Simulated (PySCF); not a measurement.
C3H11ClSi2, SMILES CC[Si@@](C)([SiH3])Cl.

Geometry optimised at r2SCAN-D4/def2-SVP. The structure was generated by enumeration; whether it is a known compound was not checked. Other conformers were not sampled.

These are r2SCAN-D4/def2-SVP (PySCF) values and carry that method's errors.

Frequencies are harmonic and unscaled.

```csv
mode,ν (cm⁻¹),IR (km/mol),moving atoms (share of kinetic energy)
1,69,0.3,"C 44 %, H 42 %"
2,96,0.7,"Si 33 %, C 27 %, H 23 %, Cl 17 %"
3,109,0.0,H 97 %
4,110,1.9,"Si 28 %, Cl 27 %, C 23 %, H 22 %"
5,156,3.5,"H 38 %, C 30 %, Cl 17 %, Si 14 %"
6,161,0.5,"H 84 %, C 10 %"
7,180,0.7,"H 64 %, C 29 %"
8,192,3.7,"C 33 %, H 26 %, Cl 22 %, Si 19 %"
9,258,1.0,"H 70 %, C 21 %"
10,290,4.1,"C 39 %, Si 38 %, H 21 %"
11,429,15.7,"Si 39 %, Cl 21 %, H 20 %, C 19 %"
12,491,22.2,"H 76 %, Si 15 %"
13,501,9.5,"H 78 %, Si 16 %"
14,520,52.1,"Si 56 %, Cl 22 %, H 17 %"
15,650,21.8,"C 45 %, Si 30 %, H 24 %"
16,660,6.1,"H 70 %, C 26 %"
17,744,49.0,"Si 39 %, C 31 %, H 30 %"
18,780,124.7,"H 70 %, C 20 %, Si 10 %"
19,798,65.7,"H 68 %, C 20 %, Si 12 %"
20,863,150.8,"H 87 %, Si 12 %"
21,931,34.1,H 97 %
22,933,40.1,H 97 %
23,960,9.1,"H 84 %, C 15 %"
24,977,7.8,"H 79 %, C 20 %"
25,1040,28.7,"C 71 %, H 28 %"
26,1242,1.5,"H 69 %, C 30 %"
27,1249,9.6,"H 74 %, C 26 %"
28,1253,18.0,"H 76 %, C 24 %"
29,1383,1.5,"H 82 %, C 18 %"
30,1416,4.7,H 93 %
31,1421,1.3,H 95 %
32,1429,9.1,H 96 %
33,1474,4.1,H 97 %
34,1477,8.3,H 97 %
35,2198,79.7,H 98 %
36,2215,74.1,H 97 %
37,2222,84.8,H 96 %
38,3020,10.7,H 94 %
39,3030,32.3,H 97 %
40,3032,5.2,H 97 %
41,3078,3.3,"H 91 %, C 9 %"
42,3121,20.1,"H 91 %, C 9 %"
43,3130,14.4,"H 91 %, C 9 %"
44,3137,1.8,"H 91 %, C 9 %"
45,3148,1.3,"H 91 %, C 9 %"
```
